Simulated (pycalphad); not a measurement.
Computed with pycalphad from the COST 507 light-alloy database (1999), at 1 atm. These are 1990s assessments: newer ones move some temperatures and phases. Phase fractions are per mole of atoms. Kinetics are ignored, which matters at the lower temperatures.

### Question
Give the equilibrium state of Ti-14.2Al (at.%) at 227 °C.

### Answer
hcp, fraction 0.597, with 8.0 Al at.%; ALM_D019, fraction 0.403, with 23.4 Al at.%.

Database names, with the compositions (at.%) that they take in these runs: ALM_D019: Ti 77-79 Al 21-23.
